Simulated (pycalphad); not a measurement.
Computed with pycalphad from the COST 507 light-alloy database (1999), at 1 atm. These are 1990s assessments: newer ones move some temperatures and phases. Amounts are mole fractions of atoms.

Q: Give the equilibrium state of Ti-88.11Fe (wt.%) at 1030 K.

A: bcc, fraction 0.582, with 97.9 Fe wt.%; LAVES_C14, fraction 0.418, with 73.9 Fe wt.%.

Q: Give the equilibrium state of Ti-88.11Fe (wt.%) at 1590 K.

A: liquid, fraction 0.987, with 88.1 Fe wt.%; bcc, fraction 0.013, with 92.6 Fe wt.%.

Database names, with the compositions (at.%) that they take in these runs: LAVES_C14: Fe 67-73 Ti 27-33.
